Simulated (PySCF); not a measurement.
Gas-phase reaction: Ti(OH)4 + 4 H2 + 4 N2H2 = Ti(NH2)4 + 4 NH2OH

Computed with PySCF and rigid-rotor harmonic-oscillator thermochemistry at 1 bar. † marks an energy on the PBE0/def2-TZVP geometry and frequencies; other levels use their own. 6-31G* has spherical d functions here. All species are closed-shell singlets. Ti(OH)4, Ti(NH2)4: computed as isolated molecules; such fragments, hydroxides, amides, oligomers or adducts are transient or little studied in the gas.

HF/6-31G* gives ΔH°(298 K) = 114 kJ.

### Question
What do M06-2X/def2-TZVP†, PBE/def2-TZVP†, PBE0/def2-SVP† give?

### Answer
M06-2X/def2-TZVP†: 7 kJ; PBE/def2-TZVP†: 25 kJ; PBE0/def2-SVP†: -24 kJ. For scale, ΔH°(298 K) is 114 kJ at this level, 19 kJ at ωB97M-V/def2-TZVP†, and runs from -162 to 140 kJ over the 18 levels computed († marks an energy on the PBE0/def2-TZVP geometry).
